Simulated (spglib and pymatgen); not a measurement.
YMg2: cubic, a = 8.5421 Å, b = 8.5421 Å, c = 8.5421 Å, α = 90.00°, β = 90.00°, γ = 90.00°.

Task: Give the spacings of the planes (3 -2 -1) and (3 -1 -2) and the angle between them.

Result: d(3 -2 -1) = 2.283 Å, d(3 -1 -2) = 2.283 Å, angle between normals 21.8°; both lie in the zone [111].

Task: Compute d for (2 1 -1) and (2 -1 -1) and their interplanar angle.

Result: d(2 1 -1) = 3.487 Å, d(2 -1 -1) = 3.487 Å, angle between normals 48.2°; both lie in the zone [-1 0 -2].

Task: Give the spacings of the planes (313) and (021) and the angle between them.

Result: d(313) = 1.960 Å, d(021) = 3.820 Å, angle between normals 59.1°; both lie in the zone [-5 -3 6].

Structure: Materials Project mp-1187860, relaxed with DFT. (spglib and pymatgen; tolerance 0.01 Å.)
